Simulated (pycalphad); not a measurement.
**Effect of Li content in Al-Li**

CALPHAD calculation (pycalphad, COST 507 light-alloy database (1999)), 1 atm. These are 1990s assessments: newer ones move some temperatures and phases. Amounts are mole fractions of atoms.

Question: One of these alloys has its liquidus at 670 °C, its solidus at 596 °C, and holds ALLI 0.76, FCC_A1 0.24 at 302 °C. Which?
A) Al-18.4Li (at.%)
B) Al-4.6Li (at.%)
C) Al-27.6Li (at.%)
D) Al-73.6Li (at.%)
E) Al-36.8Li (at.%)

Answer: E, Al-36.8Li (at.%). The others: Al-4.6Li (at.%), liquidus 660, solidus 659; Al-18.4Li (at.%), liquidus 630, solidus 596; Al-27.6Li (at.%), liquidus 611, solidus 596; Al-73.6Li (at.%), liquidus 569, solidus 175

Database names, with the compositions (at.%) that they take in these runs: ALLI: Li 46-55 Al 45-54. FCC_A1 is fcc.
